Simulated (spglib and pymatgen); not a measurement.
Ba$_{3}$CoRu$_{2}$O$_{9}$: one structure

Space group P6₃/mmc (No. 194); a = b = 5.800 Å, c = 14.300 Å, α = β = 90.00°, γ = 120.00°

```csv
atom,site,symmetry,x,y,z
Ba,2b,-6m2,0.0000,0.0000,0.2500
Ba,4f,3m.,0.6667,0.3333,0.0898
Co,2a,-3m.,0.0000,0.0000,0.0000
Ru,4f,3m.,0.3333,0.6667,0.1533
O,6h,mm2,0.0360,0.5180,0.2500
O,12k,.m.,0.1639,0.3278,0.0806
```

Primitive lattice vectors (Å):
```
 5.8003   0.0000   0.0000
-2.9002   5.0232   0.0000
 0.0000   0.0000  14.3002
```

Q: Give the reciprocal lattice vectors (with 2π) and the volume of the Brillouin zone.

A: rows in 1/Å:
```
1.0832  0.6254  0.0000
0.0000  1.2508  0.0000
0.0000  0.0000  0.4394
```

Zone volume 0.5953 Å⁻³.

Q: How many irreducible k-points remain of a Γ-centred 12×12×4 mesh, with time reversal?

A: 57 of 576.

The structure is the DFT-relaxed one (GGA, GGA+U or r2SCAN) of Materials Project entry mp-19058. Worked out with spglib and pymatgen to 0.01 Å.
